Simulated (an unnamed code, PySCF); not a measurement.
Ge(H)2(SeH)2 (GeH₄Se₂), SMILES [SeH][GeH2][SeH]. Atoms are numbered in the order given.

```xyz
7

Ge    -0.2108    -0.8025    -0.0176
Se    -1.6838     0.8648     0.7522
Se     1.8129     0.0833    -0.8313
H      0.0087    -1.7129     1.2020
H     -0.7946    -1.5810    -1.2081
H     -1.6627     1.5734    -0.5367
H      2.0953     0.7788     0.4337
```

Geometry optimised at PBE0-D3(BJ)/def2-SVP. The structure was generated by enumeration, and PubChem lists no compound with its InChIKey, so it may never have been made. One conformer was computed; it need not be the lowest.

Two levels are set side by side: PBE-D3(BJ)/def2-SVP (unnamed code) and PBE0-D3(BJ)/def2-SVP (unnamed code). Each level has its own optimised geometry; the coordinates shown are those of the second. Frequencies come from the Hessian of PySCF at each geometry. Differences are taken from unrounded values.

```tsv
quantity	PBE0-D3(BJ)	PBE-D3(BJ)	PBE-D3(BJ) minus PBE0-D3(BJ)
mean bond length (Å)	1.788	1.804	0.017
bond Ge1–Se2 (Å)	2.354	2.377	0.023
bond Ge1–Se3 (Å)	2.354	2.377	0.023
bond Ge1–H4 (Å)	1.538	1.551	0.014
bond Ge1–H5 (Å)	1.538	1.551	0.014
bond Se2–H6 (Å)	1.471	1.485	0.014
bond Se3–H7 (Å)	1.471	1.485	0.014
highest harmonic wavenumber (cm⁻¹)	2458	2361	-97
mean harmonic wavenumber (cm⁻¹)	949	910	-39
zero-point energy (kcal/mol)	20.34	19.51	-0.83
```

Exact exchange shortens and stiffens bonds; PBE has none. Differences between two approximate levels are no errors against the true value.
